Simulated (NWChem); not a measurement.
|  | SMILES | formula | geometry optimised at |
|---|---|---|---|
| A | [I][PbH] | PbHI, singlet | PBE0/def2-SVP |
| B | [I][Pb][I] | PbI2, singlet | PBE0/def2-SVP |
| C | S[Se]S | H2SeS2 | PBE0/def2-SVP |
| D | C=[CH][InH][OH] | C2H5InO | PBE0/def2-SVP |

Q: Rank by vertical ionisation energy (ΔSCF), lowest first, as NWChem gives it at B3LYP/def2-SVP; def2 core potentials past Kr. Flexible species stand in one conformer each, which need not be the lowest.

A: A (8.70 eV), B (8.94 eV), C (9.29 eV), D (9.65 eV)
